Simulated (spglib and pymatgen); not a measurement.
Data:

```
CELL_PARAMETERS angstrom
      7.06413     0.00000     0.00000
      0.15821     7.38887     0.00000
      2.53243     1.01267     7.29920
ATOMIC_POSITIONS crystal
  Zn 0.50000 0.50000 0.00000
  Tl 0.08480 0.70950 0.79840
  Tl 0.91520 0.29050 0.20160
  H  0.26170 0.02840 0.95240
  H  0.73830 0.97160 0.04760
  H  0.59930 0.71190 0.66960
  H  0.40070 0.28810 0.33040
  H  0.09600 0.26340 0.56750
  H  0.90400 0.73660 0.43250
  H  0.61540 0.84220 0.81310
  H  0.38460 0.15780 0.18690
  P  0.36150 0.26020 0.72410
  P  0.63850 0.73980 0.27590
  P  0.77190 0.21150 0.73930
  P  0.22810 0.78850 0.26070
  O  0.54500 0.73230 0.79990
  O  0.45500 0.26770 0.20010
  O  0.32400 0.39400 0.86300
  O  0.67600 0.60600 0.13700
  O  0.25800 0.06930 0.82060
  O  0.74200 0.93070 0.17940
  O  0.29620 0.31800 0.55820
  O  0.70380 0.68200 0.44180
  O  0.59890 0.22710 0.64140
  O  0.40110 0.77290 0.35860
  O  0.76540 0.37170 0.84300
  O  0.23460 0.62830 0.15700
  O  0.95810 0.22300 0.55970
  O  0.04190 0.77700 0.44030
  O  0.74650 0.02210 0.85160
  O  0.25350 0.97790 0.14840
```

What is the symmetry of this crystal? Give space group, standard cell and sites.

Triclinic, point group -1, Pearson symbol aP31; the primitive cell holds 31 atoms. Sites, in one of the equivalent choices of origin:

Space group P-1 (No. 2); a = 7.0641 Å, b = 7.3906 Å, c = 7.7921 Å, α = 82.13°, β = 71.03°, γ = 88.77°

```
atom  site  symmetry       x       y       z
----  ----  --------  ------  ------  ------
Zn      1e        -1  0.5000  0.5000  0.0000
Tl      2i         1  0.9152  0.2905  0.2016
H       2i         1  0.2617  0.0284  0.9524
H       2i         1  0.4007  0.2881  0.3304
H       2i         1  0.0960  0.2634  0.5675
H       2i         1  0.3846  0.1578  0.1869
P       2i         1  0.3615  0.2602  0.7241
P       2i         1  0.2281  0.7885  0.2607
O       2i         1  0.4550  0.2677  0.2001
O       2i         1  0.6760  0.6060  0.1370
O       2i         1  0.2580  0.0693  0.8206
O       2i         1  0.2962  0.3180  0.5582
O       2i         1  0.5989  0.2271  0.6414
O       2i         1  0.2346  0.6283  0.1570
O       2i         1  0.0419  0.7770  0.4403
O       2i         1  0.2535  0.9779  0.1484
```

The structure is the DFT-relaxed one (GGA, GGA+U or r2SCAN) of Materials Project entry mp-1187832. Worked out with spglib and pymatgen to 0.01 Å.
